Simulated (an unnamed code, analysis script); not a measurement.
Entries from a set of simulations; values are calculated unless marked as measured.

```
Stoner picture of YRh
1.0
     3.40700    0.00000    0.00000
     0.00000    3.40700    0.00000
     0.00000    0.00000    3.40700
Y Rh
1 1
Direct
  0.50000 0.50000 0.50000
  0.00000 0.00000 0.00000
# method: PBE, PAW set soft_1; collinear runs at fixed total moment and in a field on the spins (and 4 further levels or steps)
# program: the unnamed code and analysis script 1
# settings of one run: cutoff 420 eV, 11×11×11 k-mesh, cold occupations, smearing width 0.1 eV
# notes: The program’s warnings: stability check not made. In doubt: the program’s search for lower states was switched off, so a lower magnetic state than those reached may exist.
# state of the free run: non-magnetic
# net moment of the free run: 0 μB
# energy of the free run from the state without spin: 0 meV a cell
# lowest of the fixed moments tried: M = 0 μB, 0 meV
# dM/dB between 0 and 100 T: 0.0172 μB a cell per 1000 T
```

Wall times in the study that this comes from, which may hold more runs than are used here (unnamed code, SCF, YRh, 2 atoms, cutoff 420 eV), on shared hosts:

| level | k-mesh | hardware | runs | wall time |
| --- | --- | --- | --- | --- |
| PBE, spin-polarised | 8×8×8 | 2 threads of Arm Neoverse V2 | 1 | 2.2 s |
| PBE, spin-polarised | 11×11×11 | 2 threads of Arm Neoverse V2 | 1 | 2.5 s |
| PBE | 11×11×11 | 1 thread of Arm Neoverse V2 | 2 | 1.5 to 1.6 s each |
| PBE, spin-polarised | 11×11×11 | 1 thread of Arm Neoverse V2 | 14 | 3.3 to 5.3 s each |

[Logs and program files are shortened in this print: banners, set-up blocks, solver, clock and traceback lines can be left out without a mark of their own.]

[Logs are printed without paths, hosts, clocks, repeated set-up lines and the standing remarks that a program may print on its own settings, such as how far it seeks lower states.]

[Hosts, paths, dates, database ids (printed as entryN), source tags and the programs' standing remarks are cut or masked in the printed files.]
